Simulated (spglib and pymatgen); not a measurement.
Space group C2/c (No. 15); a = 16.0978 Å, b = 7.3691 Å, c = 12.7481 Å, α = 90.00°, β = 122.56°, γ = 90.00°

| atom | site | symmetry | x | y | z |
|---|---|---|---|---|---|
| Rb | 8f | 1 | 0.1026 | 0.2247 | 0.5215 |
| B | 8f | 1 | 0.3841 | 0.2294 | 0.1510 |
| Se | 8f | 1 | 0.1319 | 0.2958 | 0.0189 |
| Se | 8f | 1 | 0.2733 | 0.1217 | 0.1644 |
| Se | 8f | 1 | 0.0810 | 0.0169 | 0.7697 |
| Se | 4e | 2 | 0.0000 | 0.5498 | 0.2500 |

Q: Generate every atomic position in the conventional cell.

A: 44 atoms, in fractional coordinates:

| atom | x | y | z |
|---|---|---|---|
| Rb | 0.1026 | 0.2247 | 0.5215 |
| Rb | 0.1026 | 0.7753 | 0.0215 |
| Rb | 0.3974 | 0.2753 | 0.4785 |
| Rb | 0.3974 | 0.7247 | 0.9785 |
| Rb | 0.6026 | 0.2753 | 0.0215 |
| Rb | 0.6026 | 0.7247 | 0.5215 |
| Rb | 0.8974 | 0.2247 | 0.9785 |
| Rb | 0.8974 | 0.7753 | 0.4785 |
| B | 0.1159 | 0.2706 | 0.8490 |
| B | 0.1159 | 0.7294 | 0.3490 |
| B | 0.3841 | 0.2294 | 0.1510 |
| B | 0.3841 | 0.7706 | 0.6510 |
| B | 0.6159 | 0.2294 | 0.3490 |
| B | 0.6159 | 0.7706 | 0.8490 |
| B | 0.8841 | 0.2706 | 0.6510 |
| B | 0.8841 | 0.7294 | 0.1510 |
| Se | 0.1319 | 0.2958 | 0.0189 |
| Se | 0.1319 | 0.7042 | 0.5189 |
| Se | 0.3681 | 0.2042 | 0.9811 |
| Se | 0.3681 | 0.7958 | 0.4811 |
| Se | 0.6319 | 0.2042 | 0.5189 |
| Se | 0.6319 | 0.7958 | 0.0189 |
| Se | 0.8681 | 0.2958 | 0.4811 |
| Se | 0.8681 | 0.7042 | 0.9811 |
| Se | 0.2267 | 0.3783 | 0.8356 |
| Se | 0.2267 | 0.6217 | 0.3356 |
| Se | 0.2733 | 0.1217 | 0.1644 |
| Se | 0.2733 | 0.8783 | 0.6644 |
| Se | 0.7267 | 0.1217 | 0.3356 |
| Se | 0.7267 | 0.8783 | 0.8356 |
| Se | 0.7733 | 0.3783 | 0.6644 |
| Se | 0.7733 | 0.6217 | 0.1644 |
| Se | 0.0810 | 0.0169 | 0.7697 |
| Se | 0.0810 | 0.9831 | 0.2697 |
| Se | 0.4190 | 0.4831 | 0.2303 |
| Se | 0.4190 | 0.5169 | 0.7303 |
| Se | 0.5810 | 0.4831 | 0.2697 |
| Se | 0.5810 | 0.5169 | 0.7697 |
| Se | 0.9190 | 0.0169 | 0.7303 |
| Se | 0.9190 | 0.9831 | 0.2303 |
| Se | 0.0000 | 0.4502 | 0.7500 |
| Se | 0.0000 | 0.5498 | 0.2500 |
| Se | 0.5000 | 0.0498 | 0.2500 |
| Se | 0.5000 | 0.9502 | 0.7500 |

Structure: Materials Project mp-16184, relaxed with DFT. Worked out with spglib and pymatgen to 0.01 Å.
